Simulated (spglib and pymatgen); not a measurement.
```cif
data_K8O14V4
_chemical_formula_sum 'K8 V4 O14'
_space_group_name_H-M_alt 'C2/m'
_space_group_IT_number 12
_space_group_name_Hall '-C 2y'
_cell_length_a 10.36233
_cell_length_b 6.20017
_cell_length_c 7.20437
_cell_angle_alpha 90.000
_cell_angle_beta 102.217
_cell_angle_gamma 90.000
loop_
_space_group_symop_operation_xyz
  'x, y, z'
  '-x, -y, -z'
  '-x, y, -z'
  'x, -y, z'
  'x+1/2, y+1/2, z'
  '-x+1/2, -y+1/2, -z'
  '-x+1/2, y+1/2, -z'
  'x+1/2, -y+1/2, z'
loop_
_atom_site_label
_atom_site_type_symbol
_atom_site_symmetry_multiplicity
_atom_site_Wyckoff_symbol
_atom_site_fract_x
_atom_site_fract_y
_atom_site_fract_z
_atom_site_occupancy
K1 K 4 i 0.32334 0.00000 0.30097 1
K2 K 2 c 0.50000 0.50000 0.50000 1
K3 K 2 a 0.00000 0.00000 0.00000 1
V1 V 4 i 0.13810 0.50000 0.20258 1
O1 O 4 i 0.28681 0.50000 0.14047 1
O2 O 8 j 0.12058 0.27679 0.33006 1
O3 O 2 b 0.00000 0.50000 0.00000 1
```

List the strongest reflections for Cu Kα1 radiation (λ = 1.54056 Å).

Simulated powder pattern, Cu Kα1, λ = 1.54056 Å (kinematic, ideal powder, no thermal factors, no anomalous dispersion; the 30 strongest lines at most, above 1 %, up to 2θ = 90°):

```tsv
2θ (°)	I/Imax (%)	hkl
16.75	11	(110)
19.29	22	(-2 0 1)
19.84	14	(-1 1 1)
23.69	9.3	(201)
25.28	12	(002)
27.61	34	(-2 0 2)
28.77	61	(020)
30.12	81	(310)
30.44	12	(-3 1 1)
31.51	8.2	(021)
32.03	100	(112)
33.92	11	(202)
35.00	6.9	(-4 0 1)
39.15	13	(-4 0 2)
40.30	61	(-2 2 2)
48.49	15	(402)
49.11	7.6	(-5 1 2)
49.31	5.8	(-4 2 2)
51.83	12	(330)
52.93	9.0	(-1 1 4)
53.07	21	(132)
54.30	5.6	(600)
55.24	5.4	(-5 1 3)
55.49	6.0	(-3 1 4)
57.36	8.7	(422)
59.60	12	(040)
62.61	8.2	(620)
66.91	5.2	(-2 4 2)
66.99	12	(224)
75.75	5.4	(-6 2 4)
```

Coordinates from mp-557105 of the Materials Project (computed, not measured). Analysis: spglib and pymatgen, 0.01 Å.
